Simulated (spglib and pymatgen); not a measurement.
The cell below is in an arbitrary setting: basis, origin, orientation and order of atoms are not standard.

```cif
data_Al4Cl16Ga4
_chemical_formula_sum 'Al4 Cl16 Ga4'
_space_group_name_H-M_alt 'P 1'
_space_group_IT_number 1
_cell_length_a 7.22062
_cell_length_b 11.57445
_cell_length_c 12.29012
_cell_angle_alpha 110.172
_cell_angle_beta 125.981
_cell_angle_gamma 54.060
loop_
_space_group_symop_operation_xyz
  'x, y, z'
loop_
_atom_site_label
_atom_site_type_symbol
_atom_site_fract_x
_atom_site_fract_y
_atom_site_fract_z
_atom_site_occupancy
Al1 Al 0.26234 0.97713 0.89349 1
Al2 Al 0.20500 0.60989 0.97515 1
Al3 Al 0.84400 0.47713 0.47515 1
Al4 Al 0.62334 0.10989 0.39349 1
Cl1 Cl 0.72669 0.35240 0.30023 1
Cl2 Cl 0.27690 0.24054 0.21837 1
Cl3 Cl 0.50271 0.99151 0.41540 1
Cl4 Cl 0.59606 0.46949 0.00452 1
Cl5 Cl 0.74065 0.23462 0.56841 1
Cl6 Cl 0.04055 0.49151 0.95324 1
Cl7 Cl 0.19044 0.34648 0.65027 1
Cl8 Cl 0.49487 0.85240 0.06841 1
Cl9 Cl 0.97247 0.73462 0.80023 1
Cl10 Cl 0.25854 0.84648 0.71837 1
Cl11 Cl 0.42679 0.09551 0.91540 1
Cl12 Cl 0.95566 0.96949 0.36412 1
Cl13 Cl 0.20880 0.74054 0.15027 1
Cl14 Cl 0.96463 0.59551 0.45324 1
Cl15 Cl 0.51168 0.61753 0.50452 1
Cl16 Cl 0.87128 0.11753 0.86412 1
Ga1 Ga 0.44359 0.50797 0.71906 1
Ga2 Ga 0.09323 0.57905 0.21906 1
Ga3 Ga 0.37411 0.00797 0.64958 1
Ga4 Ga 0.02375 0.07905 0.14958 1
```

Task: Determine the space group and list the independent atoms.

Result: Monoclinic, point group 2/m, Pearson symbol mP24; the primitive cell holds 24 atoms. Sites, in one of the equivalent choices of origin:

Space group P2₁/c (No. 14); a = 7.2206 Å, b = 9.9453 Å, c = 11.5745 Å, α = γ = 90.00°, β = 125.94°

```json
[
 {"atom": "Al", "site": "4e", "symmetry": "1", "x": "0.4305", "y": "0.0408", "z": "0.1836"},
 {"atom": "Ga", "site": "4e", "symmetry": "1", "x": "0.0748", "y": "0.2847", "z": "0.2145"},
 {"atom": "Cl", "site": "4e", "symmetry": "1", "x": "0.2078", "y": "0.5702", "z": "0.1760"},
 {"atom": "Cl", "site": "4e", "symmetry": "1", "x": "0.2592", "y": "0.2160", "z": "0.0530"},
 {"atom": "Cl", "site": "4e", "symmetry": "1", "x": "0.2880", "y": "0.0189", "z": "0.3020"},
 {"atom": "Cl", "site": "4e", "symmetry": "1", "x": "0.3729", "y": "0.8659", "z": "0.0589"}
]
```

Coordinates from mp-541111 of the Materials Project (computed, not measured). Worked out with spglib and pymatgen to 0.01 Å.
